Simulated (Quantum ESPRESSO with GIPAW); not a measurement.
# From a shielding tensor to span, skew and asymmetry: 7Li in Li2BF5

A GIPAW calculation (PBEsol, plane-wave PAW, Quantum ESPRESSO with GIPAW in a patched development version; no macroscopic shape term) gives this shielding tensor, in ppm and Cartesian axes, for one Li site of Li2BF5 (atom 13; LiF6; site symmetry 2/m):

```
     83.857        0.000       -2.911
      0.000       80.920        0.000
     -2.795        0.000       82.107
```

The cell is the I4_1/amd form of a database entry, atoms relaxed, static and at 0 K.

Reference lines, from the same functional and files: 7Li: δ = (87.45 − σ), zero at aqueous Li+, fitted to 8 measured values, from Li2CO3, Li2O, Li2S, Li2Si2O5, LiBr, LiCl, LiF and LiPF6, with a scatter of 0.96 ppm r.m.s., with σ taken with the shape term of a sphere (6.6 ppm here). Kinds of site that fitted badly were split off after the misses were seen, so the scatter is that of the points kept.

**Task.** Find the isotropic shielding, the principal values, span and skew, and the reduced anisotropy and asymmetry, and turn them into shifts.

1. The isotropic value is a third of the trace: (83.857 + 80.920 + 82.107) / 3 = 82.29 ppm.

2. Line positions depend to first order on the symmetric part alone, (σ + σᵀ)/2. The antisymmetric part, at most 0.06 ppm here, drops out. Less the isotropic value, the symmetric part is

```
      1.562        0.000       -2.853
      0.000       -1.375        0.000
     -2.853        0.000       -0.188
```

3. For this traceless matrix D, let p = tr(D²)/6 = 3.441 and q = det(D)/2 = 5.796. With φ = arccos(q / p^(3/2)) / 3 = 8.25°, the eigenvalues are 2√p cos(φ + 120°·m): 3.67, -1.37 and -2.30. So σ11 = 80.00, σ22 = 80.92 and σ33 = 85.97 ppm.

4. Span Ω = σ33 − σ11 = 5.97 ppm. Skew κ = 3(σ_iso − σ22)/Ω = 0.69.

5. In the Haeberlen order, zz is the value farthest from σ_iso (85.97), yy the nearest (80.92). The reduced anisotropy is σ_zz − σ_iso = 3.67 ppm and η = (σ_yy − σ_xx)/(σ_zz − σ_iso) = 0.25.

6. On the shift scale δ = (87.45 − σ − 6.64): δ_iso = -1.49 ppm, δ11 = 0.81, δ22 = -0.11, δ33 = -5.16 ppm. From the shielding alone, a static powder pattern of a rigid site has its edges at δ11 and δ33 and its peak at δ22; the quadrupolar coupling of this nucleus reshapes it and can swamp it. The line's scatter, 0.96 ppm, is the least error to expect on δ_iso. The sphere's term is a rough estimate taken as isotropic; its anisotropy can move the principal values by a few ppm, most in hexagonal and trigonal cells, where this build's susceptibility is unreliable.

Wall times in the study that this comes from, which may hold more runs than are used here (PBEsol, Li2BF5, 16 atoms), all on 4 MPI ranks of Arm Neoverse V2, shared host:

| program | run | k-mesh | cutoff | runs | wall time |
| --- | --- | --- | --- | --- | --- |
| Quantum ESPRESSO's pw.x | SCF | 4×4×4 | 55 Ry | 2 | 38 to 45 s each |
| Quantum ESPRESSO's pw.x | relaxation of atoms | 3×3×3 | 50 Ry | 1 | 53 s |
| Quantum ESPRESSO's gipaw.x | NMR shieldings | 4×4×4 | 55 Ry | 1 | 11 min |

Each time is that of one step. Some steps read the files of earlier runs, which need not all be listed here.

[Banner, clock, file and message-heading lines were taken out of the pw.x and gipaw.x logs.]

[Logs are printed without paths, hosts, clocks, repeated set-up lines and the standing remarks that a program may print on its own settings, such as how far it seeks lower states.]

[Hosts, paths, dates, database ids (printed as entryN), source tags and the programs' standing remarks are cut or masked in the printed files.]

[This study's Quantum ESPRESSO runs used a patched development version (8.0dev).]
